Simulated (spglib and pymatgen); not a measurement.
The cell below is in an arbitrary setting: basis, origin, orientation and order of atoms are not standard.

```
CELL_PARAMETERS angstrom
     -2.76147    -0.10438    -2.82467
      4.93267     1.82786     0.63836
      8.33219    -6.29015    -2.38512
ATOMIC_POSITIONS crystal
  I  0.47456 0.59671 0.95401
  I  0.47456 0.72035 0.33037
  N  0.47456 0.37501 0.67571
  N  0.47456 0.94205 0.60867
  Ti 0.97456 0.33282 0.71790
  Ti 0.97456 0.98424 0.56648
```

Task: Find the space group, the conventional cell and the occupied Wyckoff positions.

Result: Orthorhombic, point group mmm, Pearson symbol oP6; the primitive cell holds 6 atoms. Sites, in one of the equivalent choices of origin:

Space group Pmmn, origin choice 1 (No. 59); a = 3.530 Å, b = 3.952 Å, c = 9.306 Å, α = 90.00°, β = 90.00°, γ = 90.00°

| atom | site | symmetry | x | y | z |
|---|---|---|---|---|---|
| Ti | 2b | mm2 | 0.5000 | 0.0000 | 0.0757 |
| I | 2a | mm2 | 0.0000 | 0.0000 | 0.3118 |
| N | 2a | mm2 | 0.0000 | 0.0000 | 0.9665 |

Coordinates from mp-27848 of the Materials Project (computed, not measured). Analysis: spglib and pymatgen, 0.01 Å.
